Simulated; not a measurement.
Density of states of the (100) slab of Sb2Pt (cut from a parent of space group no. 205; 12 atoms in the cell).

```
PtSb2
1.0
    6.34053     0.00000     0.00000
    0.00000     6.34053     0.00000
    0.00000     0.00000    15.68890
Sb Pt
8 4
Direct
  0.12475   0.87525   0.42247
  0.87525   0.12475   0.52584
  0.87525   0.37525   0.31870
  0.12475   0.62475   0.62962
  0.37525   0.12475   0.62962
  0.62475   0.87525   0.31870
  0.62475   0.62475   0.52584
  0.37525   0.37525   0.42247
  0.50000   0.50000   0.68130
  0.50000   0.00000   0.47416
  0.00000   0.50000   0.47416
  0.00000   0.00000   0.68130
```

Method: PBE, PAW files (plane waves).

SCF settings: kpoints.mp_grid.grid = 3 3 1; hamiltonian.xc = pbe; hamiltonian.pseudopotentials = {kind: paw} (the program's default PAW files); scf.occupations.method = cold; scf.occupations.width = 0.136 eV. Keys of the DOS step: output.dos.nscf_kmesh.grid = 5 5 1.

The starting cell comes from a database of computed structures (which also holds hypothetical and non-ambient phases and stackings), without a prior relaxation at this level. The slab is cut from that crystal, and its faces are unrelaxed. Its lattice was rescaled in the plane by a random factor within 2.5 % of one. Spin-orbit coupling is off. Spin polarisation is off. The two faces of this cut differ, and no dipole correction was used.

Total DOS (both spins), as means of the tabulated values in each energy bin; the zero is the program's Fermi level or highest filled level, and the curve is cut to this window:

(E (eV), states/eV/cell): (-7.80, 0.86); (-7.40, 0.00); (-7.00, 0.00); (-6.60, 0.00); (-6.20, 0.00); (-5.80, 1.77); (-5.40, 9.97); (-5.00, 8.59); (-4.60, 13.5); (-4.20, 11.6); (-3.80, 12.8); (-3.40, 13.3); (-3.00, 11.6); (-2.60, 17.0); (-2.20, 18.0); (-1.80, 7.35); (-1.40, 9.42); (-1.00, 6.24); (-0.60, 9.34); (-0.20, 9.15); (0.20, 6.20); (0.60, 5.96); (1.00, 9.77)

Keys are those of the program.
